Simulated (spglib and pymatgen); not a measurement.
Simulated powder pattern, Cu Kα, λ = 1.54184 Å (kinematic, ideal powder, no thermal factors, no anomalous dispersion; the 14 strongest lines at most, above 1 %, up to 2θ = 90°):

```csv
2θ (°),I/Imax (%)
23.94,27
27.71,44
31.06,62
34.11,47
39.59,38
46.79,100
49.01,14
51.15,14
53.23,26
64.75,20
66.55,14
71.82,14
76.94,31
85.26,22
```

Q: Which structure gives this pattern?
(A) SnTe, Fm-3m (No. 225), a = b = c = 6.3716 Å, α = β = γ = 90.00°
(B) Te2Os, Pa-3 (No. 205), a = b = c = 6.4390 Å, α = β = γ = 90.00°
(C) BeTe, F-43m (No. 216), a = b = c = 5.6629 Å, α = β = γ = 90.00°
(D) Al2Os, I4/mmm (No. 139), a = b = 3.1553 Å, c = 8.3025 Å, α = β = γ = 90.00°

A: B, Te2Os, Pa-3 (No. 205), a = b = c = 6.4390 Å, α = β = γ = 90.00°

Other candidates: BeTe, DFT-relaxed, Materials Project mp-252; Al2Os, DFT-relaxed, Materials Project mp-7188; SnTe, DFT-relaxed, Materials Project mp-1883.

Coordinates from mp-2142 of the Materials Project (computed, not measured). Worked out with spglib and pymatgen to 0.01 Å.
